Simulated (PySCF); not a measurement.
Gas-phase reaction: 3 SiCl2F2 = 2 SiF3 + 4 Cl + SiCl2

Energies from PySCF, thermal terms from the rigid-rotor harmonic-oscillator model, ideal gas at 1 bar. † marks an energy on the PBE0/def2-TZVP geometry and frequencies; other levels use their own. MP2 freezes the core. 6-31G* has spherical d functions here. Open shells (unrestricted): SiF3 (multiplicity 2), Cl (multiplicity 2, electronic degeneracy 6); the rest are closed-shell singlets. Spin-orbit splitting is ignored; it lowers the true energy and changes the entropy of Cl. B3LYP is the form with VWN-RPA correlation. MP2 isn't extrapolated to the basis-set limit; its ΔH°(298 K) is 1651.3 kJ in def2-SVP and 1763.3 kJ in def2-TZVPP. The harmonic model lacks anharmonicity and excited electronic states, which grow with temperature; levels with a mode under 35 cm⁻¹ are left out.

ΔH° and ΔS° at 298 K: B3LYP/6-31G* 1589 kJ, 552 J/K; B3LYP/def2-TZVP† 1610 kJ, 552 J/K; BLYP/def2-TZVP† 1560 kJ, 552 J/K; HF/6-31G* 1292 kJ, 557 J/K; MP2/def2-SVP† 1651 kJ, 552 J/K; PBE0/def2-SVP† 1678 kJ, 552 J/K.

Q: With the heat capacities included, give log10 K (1 bar) at 500, 1600, 1800, 2000, 2500 K from B3LYP/6-31G*, B3LYP/def2-TZVP†, BLYP/def2-TZVP†, HF/6-31G*, MP2/def2-SVP†, PBE0/def2-SVP†.

A: 
```csv
T (K),B3LYP/6-31G*,B3LYP/def2-TZVP†,BLYP/def2-TZVP†,HF/6-31G*,MP2/def2-SVP†,PBE0/def2-SVP†
500,-137.1,-139.3,-134.1,-105.9,-143.7,-146.5
1600,-23.3,-24.0,-22.4,-13.3,-25.4,-26.2
1800,-17.6,-18.2,-16.8,-8.7,-19.4,-20.2
2000,-13.0,-13.6,-12.3,-5.0,-14.7,-15.4
2500,-4.8,-5.3,-4.3,1.6,-6.2,-6.7
```
